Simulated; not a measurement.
Consider Cs3Sr2PbBr9 (perovskite [001] superlattice) (P4/mmm).

The structure was built from a prototype and need not be the compound's stable phase.

```yaml
crystal:
  lattice:
    - [5.88900, 0.00000, 0.00000]
    - [0.00000, 5.88900, 0.00000]
    - [0.00000, 0.00000, 17.68652]
  atoms:
    - { symbol: Cs, position: [0.00000, 0.00000, 0.08386] }
    - { symbol: Br, position: [0.50000, 0.50000, 0.08281] }
    - { symbol: Pb, position: [0.50000, 0.50000, 0.24915] }
    - { symbol: Br, position: [0.50000, 0.00000, 0.24915] }
    - { symbol: Br, position: [0.00000, 0.50000, 0.24915] }
    - { symbol: Cs, position: [0.00000, 0.00000, 0.41445] }
    - { symbol: Br, position: [0.50000, 0.50000, 0.41549] }
    - { symbol: Sr, position: [0.50000, 0.50000, 0.58238] }
    - { symbol: Br, position: [0.50000, 0.00000, 0.58204] }
    - { symbol: Br, position: [0.00000, 0.50000, 0.58204] }
    - { symbol: Cs, position: [0.00000, 0.00000, 0.74915] }
    - { symbol: Br, position: [0.50000, 0.50000, 0.74915] }
    - { symbol: Sr, position: [0.50000, 0.50000, 0.91592] }
    - { symbol: Br, position: [0.50000, 0.00000, 0.91627] }
    - { symbol: Br, position: [0.00000, 0.50000, 0.91627] }
```

The structure was relaxed with PBEsol. The runs that relaxed it are not among those shown. Spin-orbit coupling is left out unless a run names it.

Gaps computed with an electronic-structure code without a self-energy: PBEsol 2.14 eV and PBEsol+SOC 1.24 eV.

Question: Estimate the G0W0@PBEsol gap with 2×2×2 mesh, 1072 empty bands, screening to 84 eV, PAW set soft_1 files.

About 3.49 eV: on its mesh the run moves the gap from 2.08 eV by +1.41 eV. Spin-orbit coupling is not in that value; its −0.91 eV at the PBEsol level would bring it to about 2.58 eV. Bands and cutoff are finite, so the gap is not at the basis limit. The miss can reach some tenths of an eV and take either sign; the mesh is an error of its own. The 2×2×2 mesh is coarse for this cell (its supercell is 12 Å along the shortest edge). The RPA ε∞ on it, from the PBEsol start, is 3.00 and 5.20; such meshes misread the long-range screening, most where the gap is narrow. Where an edge is built on 6p states of lead, bismuth or thallium, scalar-relativistic gaps usually stand too wide, by a few tenths to over one eV. The many-body steps are scalar-relativistic: spin-orbit coupling is not in them.

Measured cost of this study's runs, whether or not they are used above (Cs3Sr2PbBr9, 15 atoms, cutoff 420 eV), all on 8 threads of Arm Neoverse N1, shared host:

| run | level | k-mesh | empty bands | screening cutoff | frequencies | wall time |
| --- | --- | --- | --- | --- | --- | --- |
| SCF and bands | PBEsol | 4×4×2 | – | – | – | 40 s |
| G0W0 | PBEsol | 2×2×2 | 1072 | 84 eV | contour deformation | 16 min |
| SCF and bands | PBEsol, spin-orbit | 4×4×2 | – | – | – | 3.1 min |

[Paths, hosts, dates, memory and timing lines, banners, echoed tables and standing remarks are left out of the program output.]

[Logs are printed without paths, hosts, clocks, repeated set-up lines and the standing remarks that a program may print on its own settings, such as how far it seeks lower states.]

[Runs of the session that timed out or met a known fault of the program may be left out.]

[Cells called generated may have been cut or substituted from an entry of the Crystallography Open Database or the Materials Project.]

[Hosts, paths, dates, database ids (printed as entryN), source tags and the programs' standing remarks are cut or masked in the printed files.]
